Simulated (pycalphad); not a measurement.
Source of the numbers: pycalphad with the COST 507 light-alloy database (1999); pressure 1 atm. No gas phase is included, though pure Mn would boil below 2127 °C. These are 1990s assessments: newer ones move some temperatures and phases. Kinetics are ignored, which matters at the lower temperatures.

Molar enthalpy of Mn-1.72Cr (at.%) in equilibrium (SER reference):

```
T (°C)  H (kJ/mol)  phases
------  ----------  ------
2127        104.92  liquid
1977         97.71  liquid
1827         90.51  liquid
1677         83.30  liquid
1527         76.11  liquid
1377         68.92  liquid
1302         65.33  liquid
1227         48.71     bcc
1152         45.30     bcc
1077         38.15    β-Mn
927          32.20    β-Mn
777          26.53    β-Mn
627          18.62    α-Mn
477          13.33    α-Mn
327           8.39    α-Mn
```

Cooling from 1302 °C to 1227 °C, across the freezing range, releases 16.6 kJ/mol, or 303 J/g. The slope is 48 J/(mol K) in the liquid and 45 J/(mol K) just below the solidus, where it includes any heat of precipitation. Liquidus 1248 °C, solidus 1247 °C. Changes were sought between steps of 75 K, so a narrower field can be missed.
